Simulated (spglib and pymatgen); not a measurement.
**ZrCuSi2: one structure**

The cell below is in an arbitrary setting: basis, origin, orientation and order of atoms are not standard.

```
CELL_PARAMETERS angstrom
     -1.60537    -0.03996    -3.33544
     -0.01497     3.20468    -4.13978
      7.24317    -4.40146    -3.43344
ATOMIC_POSITIONS crystal
  Cu 0.74622 0.50654 0.08477
  Cu 0.74622 0.00654 0.08477
  Si 0.74622 0.50654 0.58477
  Si 0.24622 0.00654 0.91441
  Si 0.74622 0.00654 0.58477
  Si 0.24622 0.50654 0.25513
  Zr 0.24622 0.50654 0.81885
  Zr 0.24622 0.00654 0.35069
```

**Question.** Find the space group, the conventional cell and the occupied Wyckoff positions.

**Answer.** Tetragonal, point group 4/mmm, Pearson symbol tP8; the primitive cell holds 8 atoms. Sites, in one of the equivalent choices of origin:

Space group P4/nmm, origin choice 1 (No. 129); a = 3.702 Å, b = 3.702 Å, c = 9.145 Å, α = 90.00°, β = 90.00°, γ = 90.00°

```
atom  site  symmetry       x       y       z
----  ----  --------  ------  ------  ------
Zr      2c       4mm  0.5000  0.0000  0.2659
Si      2c       4mm  0.0000  0.5000  0.1704
Si      2b      -4m2  0.5000  0.5000  0.5000
Cu      2a      -4m2  0.0000  0.0000  0.0000
```

Structure: Materials Project mp-19953, relaxed with DFT. By spglib and pymatgen, symprec 0.01 Å.
